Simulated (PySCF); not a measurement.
Input for PySCF: R-B3LYP/6-31G* on NaMg-, 2S+1 = 1, a spin state set in the input, which need not be the lowest, a point of a bond scan (R = 3.866 Å). Charge -1.

```python
from pyscf import gto, scf, dft, mp
from pyscf.data.elements import chemcore

mol = gto.M(
    atom='''
    Na    0.00000000    0.00000000    0.00000000
    Mg    0.00000000    0.00000000    3.86631700
    ''',
    basis='6-31g*',
    cart=True,
    charge=-1, spin=0, verbose=3, max_memory=1800)
mf = dft.RKS(mol, xc='b3lyp')
mf.conv_tol = 1e-8
mf.max_cycle = 100
mf.kernel()
if not mf.converged:
    mf = mf.newton().run(mf.mo_coeff, mf.mo_occ)
```

It printed:

```
converged SCF energy = -362.385781682562
```

Self-consistency was reached.

Cost: very roughly 0.7 core-seconds.
